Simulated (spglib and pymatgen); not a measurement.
A powder of LuIn is tetragonal.

Simulated powder pattern, Cu Kα, λ = 1.54184 Å (kinematic, ideal powder, no thermal factors, no anomalous dispersion; the 18 strongest lines at most, above 1 %, up to 2θ = 90°):

| 2θ (°) | I/Imax (%) |
|---|---|
| 21.35 | 2.9 |
| 25.89 | 3.8 |
| 33.79 | 100 |
| 36.94 | 39 |
| 43.06 | 2.3 |
| 43.48 | 13 |
| 51.30 | 1.5 |
| 53.23 | 14 |
| 58.00 | 1.1 |
| 58.34 | 21 |
| 64.56 | 31 |
| 71.08 | 12 |
| 73.61 | 10 |
| 78.63 | 4.4 |
| 88.38 | 6.8 |

Task: What lattice and cell parameters give these lines?

Result: Centring P, a = 3.4415 Å, b = 3.4415 Å, c = 4.1625 Å, α = 90.00°, β = 90.00°, γ = 90.00°. Lines: 21.35° (001), 25.89° (100), 33.79° (101), 36.94° (110), 43.06° (111), 43.48° (002), 51.30° (102), 53.23° (200), 58.00° (201), 58.34° (112), 64.56° (211), 71.08° (202), 73.61° (103), 78.63° (220), 88.38° (301). The structure behind the pattern has space group P4/mmm (No. 123); the lines alone need not fix it.

Coordinates from mp-1207089 of the Materials Project (computed, not measured). Worked out with spglib and pymatgen to 0.01 Å.
